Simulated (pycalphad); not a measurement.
Computed with pycalphad from the COST 507 light-alloy database (1999), at 1 atm. The database dates from 1999; later assessments differ in places, in temperatures and in the compounds included.

Molar enthalpy of Sn-31Zn (at.%) in equilibrium (SER reference):

```json
[
 {"T (K)": "900", "H (kJ/mol)": "26.43", "phases": "LIQUID"},
 {"T (K)": "850", "H (kJ/mol)": "25.06", "phases": "LIQUID"},
 {"T (K)": "800", "H (kJ/mol)": "23.68", "phases": "LIQUID"},
 {"T (K)": "750", "H (kJ/mol)": "22.31", "phases": "LIQUID"},
 {"T (K)": "700", "H (kJ/mol)": "20.93", "phases": "LIQUID"},
 {"T (K)": "650", "H (kJ/mol)": "19.56", "phases": "LIQUID"},
 {"T (K)": "600", "H (kJ/mol)": "18.20", "phases": "LIQUID"},
 {"T (K)": "575", "H (kJ/mol)": "17.53", "phases": "LIQUID"},
 {"T (K)": "550", "H (kJ/mol)": "16.72", "phases": "LIQUID + HCP_ZN"},
 {"T (K)": "500", "H (kJ/mol)": "13.15", "phases": "LIQUID + HCP_ZN"},
 {"T (K)": "450", "H (kJ/mol)": "4.23", "phases": "BCT_A5 + HCP_ZN"},
 {"T (K)": "425", "H (kJ/mol)": "3.51", "phases": "BCT_A5 + HCP_ZN"},
 {"T (K)": "400", "H (kJ/mol)": "2.80", "phases": "BCT_A5 + HCP_ZN"},
 {"T (K)": "350", "H (kJ/mol)": "1.41", "phases": "BCT_A5 + HCP_ZN"},
 {"T (K)": "300", "H (kJ/mol)": "0.06", "phases": "BCT_A5 + HCP_ZN"}
]
```

Cooling from 575 K to 450 K, across the freezing range, releases 13.3 kJ/mol, or 130 J/g. The slope is 27 J/(mol K) in the liquid and 29 J/(mol K) just below the solidus, where it includes any heat of precipitation. Liquidus 552 K, solidus 472 K. Changes were sought between steps of 25 K, so a narrower field can be missed.

HCP_ZN is hcp (Zn); BCT_A5 is bct (Sn).
